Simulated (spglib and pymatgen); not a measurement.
The cell below is in an arbitrary setting: basis, origin, orientation and order of atoms are not standard.

```
CELL_PARAMETERS angstrom
     -3.57847    -2.75878    -8.39331
    -18.84378    -1.21224    -8.81133
      8.22008     4.48963    -1.77129
ATOMIC_POSITIONS crystal
  C  0.07915 0.41200 0.42970
  Cs 0.07915 0.91200 0.42970
  Er 0.19613 0.32387 0.07647
  Er 0.31540 0.44085 0.54668
  Er 0.43238 0.14689 0.19345
  Er 0.72591 0.67710 0.66596
  Er 0.96217 0.50013 0.78294
  Er 0.84289 0.38315 0.31272
  I  0.65042 0.48067 0.70994
  I  0.50787 0.34332 0.14947
  I  0.77994 0.13078 0.29313
  I  0.64336 0.99243 0.72891
  I  0.37836 0.69322 0.56628
  I  0.21572 0.55664 0.99392
  I  0.93066 0.77205 0.85843
  I  0.35938 0.20044 0.57819
  I  0.51493 0.83157 0.13049
  I  0.22764 0.05195 0.00098
  I  0.79891 0.62356 0.28121
  I  0.94257 0.26735 0.86549
```

**Question.** Determine the space group and list the independent atoms.

**Answer.** Trigonal, point group -3, Pearson symbol hR20; the primitive cell holds 20 atoms. Sites, in one of the equivalent choices of origin:

Space group R-3, hexagonal axes (No. 148); a = b = 11.3075 Å, c = 20.8374 Å, α = β = 90.00°, γ = 120.00°

| atom | site | symmetry | x | y | z |
|---|---|---|---|---|---|
| Cs | 3b | -3. | 0.0000 | 0.0000 | 0.5000 |
| Er | 18f | 1 | 0.1965 | 0.0398 | 0.0686 |
| C | 3a | -3. | 0.0000 | 0.0000 | 0.0000 |
| I | 18f | 1 | 0.1425 | 0.4217 | 0.0021 |
| I | 18f | 1 | 0.1924 | 0.2363 | 0.1676 |

The structure is the DFT-relaxed one (GGA, GGA+U or r2SCAN) of Materials Project entry mp-23118. Analysis: spglib and pymatgen, 0.01 Å.
